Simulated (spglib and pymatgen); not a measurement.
**ErSiPt structure problem**

```yaml
crystal:
  lattice:
    - [6.91701, 0.00000, 0.00000]
    - [0.00000, 4.25349, 0.00000]
    - [0.00000, 0.00000, 7.39363]
  atoms:
    - { symbol: Er, position: [0.49689, 0.25000, 0.20123] }
    - { symbol: Er, position: [0.50311, 0.75000, 0.79877] }
    - { symbol: Er, position: [0.00311, 0.75000, 0.70123] }
    - { symbol: Er, position: [0.99689, 0.25000, 0.29877] }
    - { symbol: Si, position: [0.31252, 0.25000, 0.58784] }
    - { symbol: Si, position: [0.68748, 0.75000, 0.41216] }
    - { symbol: Si, position: [0.18748, 0.75000, 0.08784] }
    - { symbol: Si, position: [0.81252, 0.25000, 0.91216] }
    - { symbol: Pt, position: [0.70009, 0.25000, 0.58475] }
    - { symbol: Pt, position: [0.29991, 0.75000, 0.41525] }
    - { symbol: Pt, position: [0.79991, 0.75000, 0.08475] }
    - { symbol: Pt, position: [0.20009, 0.25000, 0.91525] }
```

**Question.** Give it as an XYZ file.

**Answer.** 
```xyz
12
Lattice="6.9170 0.0000 0.0000 0.0000 4.2535 0.0000 0.0000 0.0000 7.3936" Properties=species:S:1:pos:R:3 pbc="T T T"
Er     3.4370     1.0634     1.4878
Er     3.4800     3.1901     5.9058
Er     0.0215     3.1901     5.1846
Er     6.8955     1.0634     2.2090
Si     2.1617     1.0634     4.3463
Si     4.7553     3.1901     3.0474
Si     1.2968     3.1901     0.6495
Si     5.6202     1.0634     6.7442
Pt     4.8425     1.0634     4.3234
Pt     2.0745     3.1901     3.0702
Pt     5.5330     3.1901     0.6266
Pt     1.3840     1.0634     6.7670
```

The structure is the DFT-relaxed one (GGA, GGA+U or r2SCAN) of Materials Project entry mp-1102879. By spglib and pymatgen, symprec 0.01 Å.
